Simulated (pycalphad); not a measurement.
An equivalent pycalphad script:

```python
from pycalphad import Database, equilibrium, calculate, variables as v
import numpy as np
db = Database('COST507.tdb')
comps = ['TI', 'TA', 'VA']
phases = ['BCC_A2', 'HCP_A3', 'LIQUID']
eq = equilibrium(db, comps, phases, {v.X('TA'): 0.468, v.T: np.arange(3500, 499, -100), v.P: 101325, v.N: 1}, output=['HM', 'SM'])
```

Source of the numbers: pycalphad with the COST 507 light-alloy database (1999); pressure 1 atm. These are 1990s assessments: newer ones move some temperatures and phases. Phase fractions are per mole of atoms. Kinetics are ignored, which matters at the lower temperatures.

Results at three of the temperatures:

```
T = 1900.00 K, P = 101325 Pa, N = 1 mol of atoms
G = -130766 J/mol, H = 52987 J/mol, S = 96.71 J/(mol K)  (SER reference)
chemical potentials (J/mol): Ti -123302, Ta -139252
phase             fraction      x(Ti)      x(Ta)
BCC_A2              1.0000     0.5320     0.4680
```

```
T = 1700.00 K, P = 101325 Pa, N = 1 mol of atoms
G = -111789 J/mol, H = 46365 J/mol, S = 93.03 J/(mol K)  (SER reference)
chemical potentials (J/mol): Ti -104662, Ta -119889
phase             fraction      x(Ti)      x(Ta)
BCC_A2              1.0000     0.5320     0.4680
```

```
T = 1500.00 K, P = 101325 Pa, N = 1 mol of atoms
G = -93570 J/mol, H = 40081 J/mol, S = 89.10 J/(mol K)  (SER reference)
chemical potentials (J/mol): Ti -86831, Ta -101231
phase             fraction      x(Ti)      x(Ta)
BCC_A2              1.0000     0.5320     0.4680
```

Changes of the phase set, refined by bisection:

```csv
T (°C),phases above,phases below
2211.2,liquid,bcc + liquid
2029.8,bcc + liquid,bcc
609.6,bcc,bcc + hcp
```

BCC_A2 is bcc.
